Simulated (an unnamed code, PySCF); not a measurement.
Breaking a bond: GeH, doublet.

Methods: UKS-PBE = unrestricted PBE/cc-pVTZ (PySCF 2.14.0); UKS-TPSSh = PySCF 2.14.0 with unrestricted TPSSh/cc-pVTZ; MRCISD+Q = unnamed code with FIC MRCISD+Q on CASSCF(5,5)/cc-pVTZ, cores with 3d frozen.

Energies relative to the lowest point of each curve near equilibrium, in kcal/mol; the last columns give the difference from MRCISD+Q:

| R / Å | UKS-PBE | UKS-TPSSh | MRCISD+Q | UKS-PBE − MRCISD+Q | UKS-TPSSh − MRCISD+Q |
|---|---|---|---|---|---|
| 1.19 | 50.7 | 49.2 | 51.0 | -0.3 | -1.7 |
| 1.29 | 24.8 | 23.6 | 24.5 | 0.3 | -0.9 |
| 1.37 | 12.4 | 11.4 | 11.9 | 0.5 | -0.5 |
| 1.44 | 5.6 | 4.9 | 5.2 | 0.4 | -0.3 |
| 1.50 | 2.2 | 1.7 | 1.9 | 0.3 | -0.2 |
| 1.57 | 0.3 | 0.1 | 0.2 | 0.1 | 0.0 |
| 1.60 | 0.0 | 0.0 | 0.0 | 0.0 | 0.0 |
| 1.65 | 0.1 | 0.4 | 0.3 | -0.2 | 0.1 |
| 1.70 | 0.8 | 1.3 | 1.2 | -0.4 | 0.1 |
| 1.79 | 3.3 | 4.2 | 4.0 | -0.8 | 0.2 |
| 1.86 | 5.9 | 7.2 | 6.9 | -1.0 | 0.3 |
| 1.97 | 10.9 | 12.8 | 12.3 | -1.4 | 0.5 |
| 2.12 | 18.6 | 21.2 | 20.3 | -1.7 | 0.9 |

UKS-PBE is furthest from MRCISD+Q at 2.12 (-1.7 kcal/mol, below); its mean absolute difference over the points is 0.6 kcal/mol.

UKS-TPSSh is furthest from MRCISD+Q at 1.19 (-1.7 kcal/mol, below); its mean absolute difference over the points is 0.4 kcal/mol.

The scan ran from 1.19 to 6.40 Å; beyond the distances shown one of the unrestricted levels run for this scan, shown here or not, changes its spin distribution in one step.
